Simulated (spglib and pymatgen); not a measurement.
## DyCdAu in P-62m

Space group P-62m (No. 189); a = 7.6668 Å, b = 7.6668 Å, c = 3.9727 Å, α = 90.00°, β = 90.00°, γ = 120.00°

```json
[
 {"atom": "Dy", "site": "3f", "symmetry": "m2m", "x": "0.0000", "y": "0.5938", "z": "0.0000"},
 {"atom": "Cd", "site": "3g", "symmetry": "m2m", "x": "0.7419", "y": "0.7419", "z": "0.5000"},
 {"atom": "Au", "site": "2d", "symmetry": "-6..", "x": "0.3333", "y": "0.6667", "z": "0.5000"},
 {"atom": "Au", "site": "1a", "symmetry": "-62m", "x": "0.0000", "y": "0.0000", "z": "0.0000"}
]
```

Expand the sites to the full conventional cell.

9 atoms, in fractional coordinates:

```
atom       x       y       z
----  ------  ------  ------
Dy    0.0000  0.5938  0.0000
Dy    0.4062  0.4062  0.0000
Dy    0.5938  0.0000  0.0000
Cd    0.0000  0.2581  0.5000
Cd    0.2581  0.0000  0.5000
Cd    0.7419  0.7419  0.5000
Au    0.3333  0.6667  0.5000
Au    0.6667  0.3333  0.5000
Au    0.0000  0.0000  0.0000
```

Structure: Materials Project mp-1206542, relaxed with DFT. Worked out with spglib and pymatgen to 0.01 Å.
